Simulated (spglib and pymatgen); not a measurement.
Space group P2/c (No. 13); a = 6.560 Å, b = 7.358 Å, c = 5.668 Å, α = γ = 90.00°, β = 108.49°

| atom | site | symmetry | x | y | z |
|---|---|---|---|---|---|
| K | 2e | 2 | 0.0000 | 0.6205 | 0.2500 |
| K | 2f | 2 | 0.5000 | 0.3909 | 0.2500 |
| K | 2e | 2 | 0.0000 | 0.1074 | 0.2500 |
| Sb | 2f | 2 | 0.5000 | 0.1135 | 0.7500 |
| O | 4g | 1 | 0.3323 | 0.0875 | 0.0066 |
| O | 4g | 1 | 0.2920 | 0.7039 | 0.0697 |

**Question.** List the strongest reflections for Fe Kα radiation (λ = 1.93735 Å).

**Answer.** Simulated powder pattern, Fe Kα, λ = 1.93735 Å (kinematic, ideal powder, no thermal factors, no anomalous dispersion; the 30 strongest lines at most, above 1 %, up to 2θ = 90°):

```tsv
2θ (°)	I/Imax (%)	hkl
15.13	60	(010)
17.92	70	(100)
23.53	32	(110)
25.79	25	(011)
27.44	21	(-1 1 1)
36.29	44	(200)
37.21	10	(021)
38.42	74	(-1 2 1)
39.52	5.5	(210)
40.28	6.1	(-1 0 2)
42.25	26	(002)
44.58	100	(121)
46.48	49	(-2 0 2)
49.16	4.8	(-2 1 2)
57.38	8.1	(131)
57.91	8.5	(221)
62.17	31	(-3 2 1)
63.55	12	(040)
66.18	13	(202)
70.42	24	(-1 2 3)
72.75	4.2	(-2 2 3)+(141)
75.33	15	(321)
75.44	14	(240)
75.57	6.7	(-4 0 2)
77.05	7.4	(400)
79.30	11	(042)
80.74	11	(-3 2 3)
82.29	11	(-2 4 2)
83.01	10	(123)
87.03	4.4	(-2 0 4)
```

The structure is the DFT-relaxed one (GGA, GGA+U or r2SCAN) of Materials Project entry mp-10543. By spglib and pymatgen, symprec 0.01 Å.
